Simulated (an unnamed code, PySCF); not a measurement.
Another site gives an ion 57526.20 eV lower (`O[SiH2]Br`) at the level CAM-B3LYP-D3(BJ)/def2-TZVPD (PySCF).

These are CAM-B3LYP-D3(BJ)/def2-TZVPD run with unnamed-code values and carry that method's errors. No frequencies were computed at this level.

Input for the unnamed code:
```yaml
crystal:
  periodic: [false, false, false]
  atoms:
    - { symbol: O, position_ang: [1.189398, 0.05228, -0.404593] }
    - { symbol: Si, position_ang: [-0.370547, -0.198761, -0.058038] }
    - { symbol: Cl, position_ang: [-1.107084, 1.361428, 0.996821] }
    - { symbol: H, position_ang: [1.841093, 0.337179, 0.232206] }
    - { symbol: H, position_ang: [-0.975162, -0.256864, -1.373872] }
    - { symbol: H, position_ang: [-0.545964, -1.388228, 0.765389] }
basis:
  gaussian: { orbitals: def2-tzvpd }
hamiltonian:
  xc: cam_b3lyp
  dispersion: d3bj
relax:
  max_steps: 150
```

Output:

```
Functional definition: CAM-B3LYP
917 factors; their error is unknown
351 factors; integrals over basis functions are off by at most 3.4e-6 eV
mean field evaluation 1: about -22496.1576 eV, gradient 5.2e1 eV
mean field evaluation 2: about -22491.9720 eV, gradient 7.2e1 eV
mean field evaluation 4: about -22500.3305 eV, gradient 1.6e0 eV
mean field evaluation 8: about -22500.3333 eV, gradient 6.9e-2 eV
mean field evaluation 16: about -22500.3598 eV, gradient 1.6e-5 eV
mean field -22500.35980961 eV, -826.8729717114 hartree, gradient 1.6e-5 eV, S^2 0.000000; 0 other end points of the search recorded, 0 dependent functions left out
reference -22500.35994027 eV, -826.8729765134 hartree; 21, 21 occupied and 135, 135 virtual orbitals, 917 factors
relax step   1: F+E_penalty+E_count = -22500.45064670 eV  Δ(F+E_penalty+E_count) = +0.000e0 eV  max|allowed force component| = 4.899e-1 eV/Å  Δτ_max = 0.0000 Å  (29 SCF iters, accepted)
these checks for a lower state are left out or cut short: starts, cluster_reference, orbital_swaps, neighbouring_geometries, increment
917 factors; their error is unknown
351 factors; integrals over basis functions are off by at most 3.7e-6 eV
mean field -22500.39823722 eV, -826.8743839001 hartree, gradient 1.0e-5 eV, S^2 0.000000; 0 other end points of the search recorded, 0 dependent functions left out
reference -22500.39836858 eV, -826.8743887275 hartree; 21, 21 occupied and 135, 135 virtual orbitals, 917 factors
relax step   2: F+E_penalty+E_count = -22500.48859113 eV  Δ(F+E_penalty+E_count) = -3.794e-2 eV  max|allowed force component| = 1.455e-1 eV/Å  Δτ_max = 0.0465 Å  (33 SCF iters, accepted)
these checks for a lower state are left out or cut short: starts, cluster_reference, orbital_swaps, neighbouring_geometries, increment
917 factors; their error is unknown
351 factors; integrals over basis functions are off by at most 3.7e-6 eV
mean field -22500.40114464 eV, -826.8744907460 hartree, gradient 1.0e-5 eV, S^2 0.000000; 0 other end points of the search recorded, 0 dependent functions left out
reference -22500.40127610 eV, -826.8744955769 hartree; 21, 21 occupied and 135, 135 virtual orbitals, 917 factors
relax step   3: F+E_penalty+E_count = -22500.49154194 eV  Δ(F+E_penalty+E_count) = -2.951e-3 eV  max|allowed force component| = 1.024e-1 eV/Å  Δτ_max = 0.0191 Å  (32 SCF iters, accepted)
these checks for a lower state are left out or cut short: starts, cluster_reference, orbital_swaps, neighbouring_geometries, increment
917 factors; their error is unknown
351 factors; integrals over basis functions are off by at most 3.7e-6 eV
mean field evaluation 32: about -22500.3709 eV, gradient 2.0e0 eV
mean field -22500.40370851 eV, -826.8745849663 hartree, gradient 1.0e-5 eV, S^2 0.000000; 0 other end points of the search recorded, 0 dependent functions left out
reference -22500.40383995 eV, -826.8745897966 hartree; 21, 21 occupied and 135, 135 virtual orbitals, 917 factors
relax step   4: F+E_penalty+E_count = -22500.49413911 eV  Δ(F+E_penalty+E_count) = -2.597e-3 eV  max|allowed force component| = 1.249e-1 eV/Å  Δτ_max = 0.0296 Å  (32 SCF iters, accepted)
these checks for a lower state are left out or cut short: starts, cluster_reference, orbital_swaps, neighbouring_geometries, increment
917 factors; their error is unknown
351 factors; integrals over basis functions are off by at most 3.7e-6 eV
mean field -22500.40463345 eV, -826.8746189572 hartree, gradient 1.0e-5 eV, S^2 0.000000; 0 other end points of the search recorded, 0 dependent functions left out
reference -22500.40476492 eV, -826.8746237889 hartree; 21, 21 occupied and 135, 135 virtual orbitals, 917 factors
relax step   5: F+E_penalty+E_count = -22500.49505940 eV  Δ(F+E_penalty+E_count) = -9.203e-4 eV  max|allowed force component| = 3.956e-2 eV/Å  Δτ_max = 0.0271 Å  (33 SCF iters, accepted)
these checks for a lower state are left out or cut short: starts, cluster_reference, orbital_swaps, neighbouring_geometries, increment
917 factors; their error is unknown
351 factors; integrals over basis functions are off by at most 3.7e-6 eV
mean field -22500.40485549 eV, -826.8746271169 hartree, gradient 1.1e-5 eV, S^2 0.000000; 0 other end points of the search recorded, 0 dependent functions left out
reference -22500.40498696 eV, -826.8746319486 hartree; 21, 21 occupied and 135, 135 virtual orbitals, 917 factors
relax step   6: F+E_penalty+E_count = -22500.49524783 eV  Δ(F+E_penalty+E_count) = -1.884e-4 eV  max|allowed force component| = 8.237e-3 eV/Å  Δτ_max = 0.0122 Å  (33 SCF iters, accepted)
these checks for a lower state are left out or cut short: starts, cluster_reference, orbital_swaps, neighbouring_geometries, increment
917 factors; their error is unknown
351 factors; integrals over basis functions are off by at most 3.7e-6 eV
mean field -22500.40493493 eV, -826.8746300364 hartree, gradient 1.0e-5 eV, S^2 0.000000; 0 other end points of the search recorded, 0 dependent functions left out
reference -22500.40506642 eV, -826.8746348685 hartree; 21, 21 occupied and 135, 135 virtual orbitals, 917 factors
relax step   7: F+E_penalty+E_count = -22500.49528920 eV  Δ(F+E_penalty+E_count) = -4.137e-5 eV  max|allowed force component| = 9.096e-3 eV/Å  Δτ_max = 0.0127 Å  (34 SCF iters, accepted)
917 factors; their error is unknown
351 factors; integrals over basis functions are off by at most 3.7e-6 eV
mean field evaluation 64: about -22500.3489 eV, gradient 4.0e0 eV
mean field -22500.40493493 eV, -826.8746300364 hartree, gradient 5.1e-5 eV, S^2 0.000000; 1 other end points of the search recorded, 0 dependent functions left out
reference -22500.40506642 eV, -826.8746348685 hartree; 21, 21 occupied and 135, 135 virtual orbitals, 917 factors
Total energy: -22500.49542069 eV, -826.8779553268 hartree
Atom 0 at     1.222011     0.116456    -0.428633 Å, force     0.002623     0.006176     0.009096 eV/Å
Atom 1 at    -0.342927    -0.174393    -0.076860 Å, force    -0.001481    -0.006709     0.000344 eV/Å
Atom 2 at    -1.167321     1.379473     0.989995 Å, force     0.003095     0.007241     0.001864 eV/Å
Atom 3 at     1.864975     0.238069     0.273235 Å, force    -0.006567    -0.001949    -0.006836 eV/Å
Atom 4 at    -1.040412    -0.279117    -1.362303 Å, force     0.001357    -0.002599    -0.001539 eV/Å
Atom 5 at    -0.504593    -1.373454     0.762479 Å, force     0.000973    -0.002160    -0.002930 eV/Å
Dipole moment:     0.200520    -0.200475     0.105360 e Å
```

Cost: about 60 core-seconds (a rough figure).
